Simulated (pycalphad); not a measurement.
CALPHAD calculation (pycalphad, COST 507 light-alloy database (1999)), 1 atm. The database dates from 1999; later assessments differ in places, in temperatures and in the compounds included. Phase fractions are per mole of atoms.

Task: Give the equilibrium state of Al-2.324Cu (wt.%) at 402 °C.

Result: FCC_A1, fraction 0.989, with 1.5 Cu wt.%; ALCU_THETA, fraction 0.011, with 53.4 Cu wt.%.

Task: Give the equilibrium state of Al-2.324Cu (wt.%) at 652 °C.

Result: 
```
T = 925.00 K, P = 101325 Pa, N = 1 mol of atoms
G = -38041 J/mol, H = 24882 J/mol, S = 68.02 J/(mol K)  (SER reference)
chemical potentials (J/mol): Al -37352, Cu -106263
phase             fraction      x(Al)      x(Cu)
LIQUID              0.6845     0.9860     0.0140
FCC_A1              0.3155     0.9986     0.0014
```

Database names, with the compositions (at.%) that they take in these runs: ALCU_THETA: Al 67 Cu 33. FCC_A1 is fcc.
